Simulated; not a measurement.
A set of related cells and their volume per atom.

Cell A: Ta (bcc, Im-3m), 1 atom in the cell, k-point mesh 26×26×26 on the run's own vectors.
```xyz
1
Lattice="-1.6602 1.6602 1.6602 1.6602 -1.6602 1.6602 1.6602 1.6602 -1.6602" Properties=species:S:1:pos:R:3 pbc="T T T"
Ta     0.0000     0.0000     0.0000
```

Cell B: Ta (P-42₁m), 30 atoms in the cell; this is a cell whose start was taken from, or built on, an entry of a structure database, and that this text hasn't matched to a measured one, k-point mesh 9×5×5 on the run's own vectors.
```
CELL_PARAMETERS angstrom
      0.00000     0.00000     5.34200
     10.23943     0.00000     0.00000
      0.00000    10.23943     0.00000
ATOMIC_POSITIONS crystal
  Ta 0.24917 0.00000 0.50000
  Ta 0.75083 0.50000 0.00000
  Ta 0.24924 0.93305 0.76111
  Ta 0.75076 0.76111 0.06695
  Ta 0.24924 0.06695 0.23889
  Ta 0.75076 0.23889 0.93305
  Ta 0.75076 0.43305 0.73889
  Ta 0.24924 0.26111 0.43305
  Ta 0.75076 0.56695 0.26111
  Ta 0.24924 0.73889 0.56695
  Ta 0.25070 0.87114 0.03483
  Ta 0.74930 0.03483 0.12886
  Ta 0.25070 0.12886 0.96517
  Ta 0.74930 0.96517 0.87114
  Ta 0.74930 0.37114 0.46517
  Ta 0.25070 0.53483 0.37114
  Ta 0.74930 0.62886 0.53483
  Ta 0.25070 0.46517 0.62886
  Ta 0.74888 0.89533 0.60467
  Ta 0.25112 0.60467 0.10467
  Ta 0.74888 0.10467 0.39533
  Ta 0.25112 0.39533 0.89533
  Ta 0.00089 0.68142 0.81858
  Ta 0.99911 0.81858 0.31858
  Ta 0.00089 0.31858 0.18142
  Ta 0.99911 0.18142 0.68142
  Ta 0.50056 0.81857 0.31857
  Ta 0.49944 0.31857 0.18143
  Ta 0.50056 0.18143 0.68143
  Ta 0.49944 0.68143 0.81857
```

Computed with an electronic-structure code (plane waves, PAW), the program's default PAW set. Each column's cells are at rest at that level. The structures are the rest points that the relaxations reached, not proven lowest. Larger cells are relaxed from a start prepared with the learned potential CHGNet, on a coarser mesh till forces fall under 0.03 eV/Å, which some starts already meet. The meshes named are those of the closing points.

Values (Å³):

```tsv
system	PBE
A	18.30
B	18.67
```

With PBE the value of B exceeds that of A by 0.37 Å³.

The program is a quantum-chemistry and plane-wave code.
